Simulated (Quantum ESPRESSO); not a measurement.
Converging the k-point mesh: Si₂Ru (P4mm, 3 atoms in the cell)

```yaml
crystal:
  lattice:
    - [2.88863, 0.00000, 0.00000]
    - [0.00000, 2.88863, 0.00000]
    - [0.00000, 0.00000, 5.29526]
  atoms:
    - { symbol: Si, position: [0.50000, 0.50000, 0.72995] }
    - { symbol: Si, position: [0.50000, 0.50000, 0.27949] }
    - { symbol: Ru, position: [0.00000, 0.00000, 0.00000] }
```

Method of the run: LDA (PZ), GBRV 1.5 ultrasoft (LDA) pseudopotentials (plane waves; Quantum ESPRESSO).

Base settings: ecutwfc = 40 Ry; ecutrho = 320 Ry; occupations = smearing; smearing = fd; degauss = 0.0073499 Ry; potentials = {Si: si_lda_v1.uspp.F.UPF, Ru: ru_lda_v1.2.uspp.F.UPF}; K_POINTS = automatic 7 7 3 0 0 0; conv_thr = 1e-09 Ry.

Only quantities that move along the ladder and can be compared are tabulated.

The count of work is k-points × plane waves × bands × iterations; it is no time. Core times come from one kind of shared machine, to one figure; runs under 30 s give none.

The starting cell comes from a database of computed structures (which also holds hypothetical and non-ambient phases and stackings), without a prior relaxation at this level. Its lattice was rescaled by up to half a per cent. One atom was moved a little off its site on purpose. Spin polarisation is off. In the base run, with a pressure of about -9 GPa the cell is away from its equilibrium volume at this level. Without a gap this mesh is coarse (it stands for a supercell whose shortest vector is 16 Å).

```csv
K_POINTS,free energy less the last step's (meV/atom),pressure (GPa),largest difference of a force vector from the last step's (eV/Å),count of work / last,core time / last (rough)
automatic 2 2 1 0 0 0,-272.93,-0.31,0.121,0.0083,–
automatic 2 2 2 0 0 0,-127.80,-1.87,0.131,0.015,–
automatic 3 3 2 0 0 0,20.03,-9.38,0.287,0.015,–
automatic 5 5 3 0 0 0,13.53,-8.29,0.095,0.030,–
automatic 7 7 3 0 0 0,-2.05,-9.22,0.013,0.051,–
automatic 7 7 4 0 0 0,1.77,-9.37,0.056,0.076,–
automatic 9 9 5 0 0 0,0.45,-8.86,0.002,0.11,–
automatic 11 11 6 0 0 0,-0.44,-8.98,0.004,0.21,0.3
automatic 13 13 7 0 0 0,-0.24,-9.02,0.005,0.28,0.3
automatic 20 20 11 0 0 0,0.00,-9.02,0.000,1.0,1
```

Coarsest K_POINTS that holds the free energy within 1 meV/atom of the last step, with all finer ones: automatic 9 9 5 0 0 0, at 0.11 of the last step's count of work; the step before is off by 1.8 meV/atom.

Coarsest K_POINTS that holds the forces within 0.02 eV/Å of the last step, with all finer ones: automatic 9 9 5 0 0 0, at 0.11 of the last step's count of work; the step before is off by 0.056 eV/Å.

Coarsest K_POINTS that holds the pressure within 0.5 GPa of the last step, with all finer ones: automatic 7 7 3 0 0 0, at 0.051 of the last step's count of work; the step before is off by 0.72 GPa.
